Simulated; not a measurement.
# A self-consistent single point of LiMgBN2 (I-4m2, 5 atoms in the cell) with the unnamed code

Computed with HSE06, default PAW files made with PBE (plane waves; the unnamed code).

The input file:

Input for the unnamed code:
```yaml
# LiMgBN2
crystal:
  lattice:
    - [-1.871080, 1.871080, 4.353761]
    - [1.871080, -1.871080, 4.353761]
    - [1.871080, 1.871080, -4.353761]
  atoms:
    - { symbol: Li, position: [0.250000, 0.750000, 0.500000] }
    - { symbol: Mg, position: [0.750000, 0.250000, 0.500000] }
    - { symbol: B, position: [0.500000, 0.500000, 0.000000] }
    - { symbol: N, position: [0.651260, 0.651260, 0.000000] }
    - { symbol: N, position: [0.348740, 0.348740, 0.000000] }
basis:
  ecutwfc: 30.9 Ry
kpoints:
  mp_grid: { grid: [6, 6, 6] }
hamiltonian:
  xc: hse06
  pseudopotentials: { kind: paw }
scf:
  occupations: { method: gaussian, width: 0.0015 Ry }
output:
  forces: true
  eigenvalues: true
  stress: true
```

The program printed (abridged):

```
WARN output.stress: scf.convergence.dr2_threshold = 1e-7 eV (the SCF's general default) is looser than the 5e-10 eV advised for a printed stress (1e-10 eV for …
WARN output.stress: scf.exx.energy_threshold = 1e-6 eV is looser than the 5e-8 eV advised for a stress under a hybrid functional (1e-8 eV for each atom of the …
WARN dft: RAYON_NUM_THREADS=1 ignored (pool sized by the plan → 1); use --threads N
Pseudopotentials: kind: paw
Pseudopotential: Li, paw, valence charge 3
Pseudopotential: Mg, paw, valence charge 10
Pseudopotential: B, paw, valence charge 3
Pseudopotential: N, paw, valence charge 5
Crystal: 5 atoms, lattice volume = 60.969 Å³
Basis set: ecut = 420.4159175005146 eV, 1203 PW (Γ), exchange–correlation on 72×72×72 points (8 copies of the dense FFT grid, shifted against one another)
Bands: 18, of which v1, the nominal top of the filled ones, is band 13 counted from 1 (12 counted from 0)
Symmetry: 8 space group operations
Space group: I-4m2 (ITA 119), of the structure as read, at distance tolerance 3.9e-5 Å
k-points: 30 of 216 (time reversal used)
PAW frozen core: Mg, regenerated for the run's functional, and the local potential with it
PAW frozen core: B, regenerated for the run's functional, and the local potential with it
PAW frozen core: N, regenerated for the run's functional, and the local potential with it
Initial density: superposition of atomic densities (neutral atoms: chi_scale 0, normalization atom), corrected by the library's trained network
Initial wavefunctions: pseudopotential atomic-orbital guess
Eigensolver: davidson
Functional: x = pbe(κ = 0.804, μ = 0.2195149727645171), c = pbe(β = 0.06672455060314922), warm-up for x = pbe(κ = 0.804, μ = 0.2195149727645171) + 0.25 (exact − pbe) at short range (hse, ω = 0.20786987370883472 Å⁻¹), c = pbe(β = [...]
   [... inner SCF lines left out ...]
SCF 1 stopped early in 2 iterations: F = -3056.981193 eV  dr2 = 4.08e-4
Functional: x = pbe(κ = 0.804, μ = 0.2195149727645171) + 0.25 (exact − pbe) at short range (hse, ω = 0.20786987370883472 Å⁻¹), c = pbe(β = 0.06672455060314922); HSE06 as pw.x's `hse` composes it (authors' and Libxc's form: `xc: wpbeh`)
Exchange kernel: α = 0.2500, screened, ω = 0.2079 Å⁻¹, Wigner–Seitz truncation, v(0) = 1046.6649 eV·Å³, q-mesh 6×6×6, nearest image of the exchange supercell L = 22.45 Å, pair-density grid 24×24×24, without the augmentation charges, whose exchange [...]
SCF 2 stopped early in 6 iterations: F = -3057.361773 eV  dr2 = 1.45e-6
hybrid outer 1: dexx = +6.574e-3 eV, tail = 3.42e-5 eV
Exchange kernel: α = 0.2500, screened, ω = 0.2079 Å⁻¹, Wigner–Seitz truncation, v(0) = 1046.6649 eV·Å³, q-mesh 6×6×6, nearest image of the exchange supercell L = 22.45 Å, pair-density grid 24×24×24, without the augmentation charges, whose exchange [...]
SCF 3 converged in 4 iterations: F = -3057.361776 eV  dr2 = 7.60e-10
hybrid outer 2: dexx = +2.047e-7 eV, tail = 1.32e-8 eV, Δε = 1.99e-3 eV (about 6.48e-5 eV left of the loop's levels), ΔF = 2.16e-4 eV/Å (tail 1.07e-4)
solve of the band table under the exchange operator …
hybrid SCF converged: 2 outer / 10 inner (+2 warm-up), last move |dexx| = 2.05e-7 eV, tail = 1.32e-8 eV
Stability not checked (fock_operator)
Free energy (F): -3057.361776 eV
Frozen-core exchange: fock
Harris-Foulkes:  -3057.361776 eV  (|F-HF|=7.80e-10)
Internal energy: -3057.361776 eV  (E = F + TS)
E sigma→0 (E₀):  -3057.361776 eV
Fermi energy:    4.674158 eV
--- Per-component energies (eV) ---
  E_band       = -530.692086
  E_kinetic    = 415.032302
  E_local      = -2594.355139  (includes V_loc(G=0)·N_el)
  E_nonlocal   = 164.915587
  E_hartree    = 936.749225
  E_xc         = -157.236741
  E_vxc        = -196.138835  (∫ρ·V_xc dr)
  E_exx        = -96.082527  (= α·E_x^exact, valence–valence)
  E_paw        = -587.701191  (= ΣΔE_a)
  E_vpaw       = -1.480010  (= ΣTr[D̂ρ^β])
  E_aug_tail   = 0.000226  (compensation charges beyond the density's cutoff)
  E_ewald      = -1138.591788
  E_core_change = -0.091731  (= ΣΔE_core)
  E_smearing   = -0.000000  (= −TS)
  E_closure    = -0.000001  (closes the sum)
  Σ components = -3057.361776   (vs F -3057.361776, Δ=4.55e-13)
--- Forces (eV/Å), atoms counted from 1 ---
  atom   1  Li     0.00000000    -0.00000000    -0.00000000
  atom   2  Mg    -0.00000000     0.00000000     0.00000000
  atom   3  B     -0.00000000     0.00000000     0.00000000
  atom   4  N      0.00000000     0.00000000     0.72129499
  atom   5  N     -0.00000000     0.00000000    -0.72129499
  max |Σ_I F_I| component: 3.04e-17 eV/Å
--- Stress (GPa, compression-positive) ---
        2.172428       0.000000      -0.000000
        0.000000       2.172428       0.000000
       -0.000000       0.000000       8.464689
  P = ⅓ Tr σ = 4.2698 GPa (42.698 kbar)
  The stress holds the Pulay correction. Without it, at fixed plane waves, as pw.x and ABINIT print it: P = 4.0116 GPa
--- Band table (eV; the first three rows and the last of 30) ---
  k-point 0: bands = ["-75.1783", "-43.4686", "-40.1283", "-40.0581", "-40.0581", "-13.3505", "-12.1576", "-2.6356", "-0.1699", "0.3041", "0.3041", "1.1695", "1.1695", "6.6258", "10.2462", "12.5670", "12.6040", "12.6040"]
  k-point 1: bands = ["-75.1783", "-43.4682", "-40.1283", "-40.0594", "-40.0591", "-13.2239", "-12.1859", "-2.5510", "-0.6059", "-0.2628", "0.0513", "0.9986", "1.6325", "7.7874", "11.0770", "11.6490", "11.6681", "14.2740"]
  k-point 2: bands = ["-75.1781", "-43.4669", "-40.1281", "-40.0621", "-40.0618", "-12.9604", "-12.2468", "-2.3191", "-1.1154", "-0.9704", "-0.4330", "0.6823", "2.0742", "8.8467", "11.2344", "11.2361", "12.6401", "12.8273"]
  k-point 29: bands = ["-75.1783", "-43.4686", "-40.1285", "-40.0581", "-40.0581", "-12.8582", "-12.7219", "-1.7961", "-1.3424", "-0.6195", "-0.6195", "2.7224", "2.7224", "7.4630", "10.8753", "11.0821", "11.0821", "12.8691"]
```

The run converged, with 12 iterations in all over 3 SCF loops.

The starting cell comes from a database of computed structures (which also holds hypothetical and non-ambient phases and stackings), without a prior relaxation at this level. Its lattice was rescaled by a random factor within 2.5 % of one. With a pressure of about 4 GPa the cell is away from its equilibrium volume at this level. The unnamed code's pressure includes its estimate of the finite-basis (Pulay) stress.

Cost on one core of a shared machine: roughly 90 s.
